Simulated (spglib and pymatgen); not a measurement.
# EuMn2O5: a form to analyse

This cell was written in a non-standard basis with a shifted origin.

```xyz
32
Lattice="0.3597 5.3602 -6.6616 -6.0672 -4.8606 6.7553 6.6441 10.5815 -2.1209" Properties=species:S:1:pos:R:3 pbc="T T T"
Eu     5.2504    12.5865    -5.6716
Eu    -1.2139     2.6068     4.1793
Eu    -1.1621     4.0175    -0.1797
Eu    -1.4455     0.5942     0.8084
Mn     2.1265     8.9354    -1.2925
Mn     1.9100     6.2578    -0.1998
Mn     3.5979    10.1542    -4.0999
Mn     0.3300     4.8587    -3.0403
Mn     0.4386     5.0390     2.6077
Mn    -2.9376    -0.2470     3.6690
Mn     1.9112     7.1662    -4.9658
Mn    -4.5188    -2.5545     5.5945
O     -1.1959     4.3663    -4.0966
O     -1.0519     5.6056    -1.9363
O      3.2616     7.4878    -0.7666
O      0.7732     9.8834    -2.2066
O      3.5933     9.6366    -2.2530
O      5.1616    11.2098    -3.7437
O     -1.1251     3.9834     2.2514
O      0.4432     5.5566     0.7607
O     -2.7941     1.4428     2.7727
O      0.1865     3.1690    -2.1441
O     -2.9141     2.4468     0.3408
O      3.6230    10.6700    -5.9472
O      2.3116    11.5231    -3.8103
O      1.7947     5.2586    -1.8970
O      0.3066     2.1649     0.2879
O      0.4530     6.5502    -3.9363
O     -2.7009     3.4217    -2.0966
O      2.0846     9.0303    -4.3435
O      0.7749     7.7054    -0.7257
O     -4.4023    -0.6469     2.5257
```

Task: Reduce this cell to its standard setting and name the space group.

Result: Orthorhombic, point group mmm, Pearson symbol oP32; the primitive cell holds 32 atoms. Sites, in one of the equivalent choices of origin:

Space group Pbam (No. 55); a = 7.385 Å, b = 8.558 Å, c = 5.730 Å, α = β = γ = 90.00°

```json
[
 {"atom": "Eu", "site": "4g", "symmetry": "..m", "x": "0.1391", "y": "0.1709", "z": "0.0000"},
 {"atom": "Mn", "site": "4f", "symmetry": "..2", "x": "0.0000", "y": "0.5000", "z": "0.2547"},
 {"atom": "Mn", "site": "4h", "symmetry": "..m", "x": "0.4048", "y": "0.3518", "z": "0.5000"},
 {"atom": "O", "site": "4e", "symmetry": "..2", "x": "0.0000", "y": "0.0000", "z": "0.2821"},
 {"atom": "O", "site": "4g", "symmetry": "..m", "x": "0.1575", "y": "0.4475", "z": "0.0000"},
 {"atom": "O", "site": "4h", "symmetry": "..m", "x": "0.1546", "y": "0.4325", "z": "0.5000"},
 {"atom": "O", "site": "8i", "symmetry": "1", "x": "0.3974", "y": "0.2059", "z": "0.2529"}
]
```

Coordinates from mp-542392 of the Materials Project (computed, not measured). By spglib and pymatgen, symprec 0.01 Å.
